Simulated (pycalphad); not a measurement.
Computed with pycalphad from the COST 507 light-alloy database (1999), at 1 atm. The database dates from 1999; later assessments differ in places, in temperatures and in the compounds included. Amounts are mole fractions of atoms.

**Question.** Give the equilibrium state of Sn-9.47Al (at.%) at 530 K.

**Answer.** 
```
T = 530.00 K, P = 101325 Pa, N = 1 mol of atoms
G = -28437 J/mol, H = 13637 J/mol, S = 79.39 J/(mol K)  (SER reference)
chemical potentials (J/mol): Sn -29649, Al -16849
phase             fraction      x(Sn)      x(Al)
LIQUID              0.9310     0.9724     0.0276
FCC_A1              0.0690   6.73e-05     0.9999
```

**Question.** Give the equilibrium state of Sn-9.47Al (at.%) at 470 K.

**Answer.** 
```
T = 470.00 K, P = 101325 Pa, N = 1 mol of atoms
G = -24222 J/mol, H = 5001 J/mol, S = 62.18 J/(mol K)  (SER reference)
chemical potentials (J/mol): Sn -25254, Al -14357
phase             fraction      x(Sn)      x(Al)
BCT_A5              0.9114     0.9933     0.0067
FCC_A1              0.0886    1.7e-05     1.0000
```

FCC_A1 is fcc; BCT_A5 is bct (Sn).
